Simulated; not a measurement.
H4BSi, SMILES `[BH-][SiH3]` (lower triplet) (charge -1, multiplicity 3). This triplet lies 0.26 eV below the relaxed singlet at the level frozen-core CCSD(T)/aug-cc-pVTZ // PBE0-D3(BJ)/def2-TZVPD.

Cartesian coordinates (Å):
SMILES: [BH-][SiH3]
```xyz
6

B      1.3987    -0.4467    -0.2046
Si    -0.4618     0.0214    -0.0195
H      2.4932    -0.0812     0.1297
H     -1.4065    -0.9131    -0.7417
H     -0.9393     1.3754    -0.5378
H     -1.0844     0.0441     1.3739
```
Charge -1, spin multiplicity 3.

Q: Give the natural occupations of the active orbitals, the CASSCF energy and the corrected energy for frozen-core fic-MRCISD+Q@CASSCF(12e,12o)/aug-cc-pVTZ // PBE0-D3(BJ)/def2-TZVPD.

A: 
natural occupations: 1.99, 1.98, 1.98, 1.98, 1.98, 1.00, 1.00, 0.03, 0.02, 0.02, 0.02, 0.01
CASSCF energy: -315.9472 Ha
corrected energy: -316.1568 Ha
weight of the reference: 0.913
